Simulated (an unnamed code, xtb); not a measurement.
One start relaxed at several levels (xtb for GFN2-xTB, else the unnamed code in def2-TZVP with def2 ECPs; the unnamed code runs unrestricted): [Zr(OH)4]+, ligands placed rigidly round Zr1: square pyramidal cap.

```xyz
9

Zr     0.1874     0.5558     0.5806
O     -0.1502     1.2934    -1.1285
H     -0.8747     1.9136    -1.2940
O     -1.6812     0.3283     0.4787
H     -2.0508    -0.4707     0.0855
O      0.0308    -1.2288     1.1869
H      0.4726    -1.9174     0.6683
O      1.5685    -0.2633    -0.4198
H      2.4976    -0.2112    -0.1578
```
Charge +1, spin multiplicity 2.

Bonds are judged by distance (1.2 times the sum of covalent radii, 1.32 for bridging hydrogen, 1.5 where pieces are held stiffly; atoms across a flat four-ring of two O, N, S or halogen bridges, and doubly bridged s-block atoms, are not joined).

The multiplicity alone is fixed; the levels may sit in different spatial states.

| level | first stationary point | lowering from it (kcal/mol) | final structure | point group | O–Zr bonds (Å) | O–H bonds (Å) | lowest mode (cm⁻¹) | rough cost (core-s, shared machine) |
|---|---|---|---|---|---|---|---|---|
| GFN2-xTB | minimum | 0.0 | same bonds, tetrahedral | Td | 1.882 | 0.967 | 66 | - |
| PBE | minimum | 0.0 | same bonds, four-coordinate with largest angles of 118° and 117° | C2 | 1.893 to 2.049 | 0.970 to 0.980 | 90 | 600 |
| PBE0 | minimum | 0.0 | same bonds, four-coordinate with largest angles of 119° and 117° | C2 | 1.876 to 2.037 | 0.959 to 0.969 | 90 | 800 |

Spin–orbit coupling is left out, which matters for heavy atoms. The multiplicity was held at 2; other spin states were not compared, and one may lie lower.
GFN2-xTB: This xTB method has no spin polarisation; the multiplicity only sets the occupations.
PBE: Another start of this set ends 0.54 kcal/mol lower at this level (tetrahedral; that end against this one: O–Zr 1.95 against 1.89/2.05 Å; sorted bond angles differing by up to 39°, perhaps another electronic state; D2d).
PBE: At the end point <S²> = 0.76.
PBE0: At the end point <S²> = 0.77.
